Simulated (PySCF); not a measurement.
Gas-phase reaction: BH + 3 NH = H2BNH2 + N2

Method: PySCF energies plus ideal-gas RRHO corrections (1 bar). † marks an energy on the PBE0/def2-TZVP geometry and frequencies; other levels use their own. Open shells (unrestricted): NH (multiplicity 3); the rest are closed-shell singlets. H2BNH2: computed as isolated molecules; such fragments, hydroxides, amides, oligomers or adducts are transient or little studied in the gas. The harmonic model lacks anharmonicity and excited electronic states, which grow with temperature; levels with a mode under 35 cm⁻¹ are left out.

ΔH° and ΔS° at 298 K: HF/def2-TZVP† -1099 kJ, -295 J/K; PBE/def2-SVP -1681 kJ, -296 J/K; PBE/def2-TZVP† -1649 kJ, -295 J/K; PBE0/def2-TZVP -1586 kJ, -295 J/K.

**Question.** With the heat capacities included, give log10 K (1 bar) at 800, 1200, 1400, 1600, 2500 K from HF/def2-TZVP†, PBE/def2-SVP, PBE/def2-TZVP†, PBE0/def2-TZVP.

**Answer.** 
| T (K) | HF/def2-TZVP† | PBE/def2-SVP | PBE/def2-TZVP† | PBE0/def2-TZVP |
|---|---|---|---|---|
| 800 | 55.8 | 93.8 | 91.7 | 87.6 |
| 1200 | 31.7 | 57.1 | 55.6 | 52.9 |
| 1400 | 24.8 | 46.6 | 45.3 | 43.0 |
| 1600 | 19.7 | 38.7 | 37.6 | 35.6 |
| 2500 | 6.8 | 19.0 | 18.2 | 16.9 |
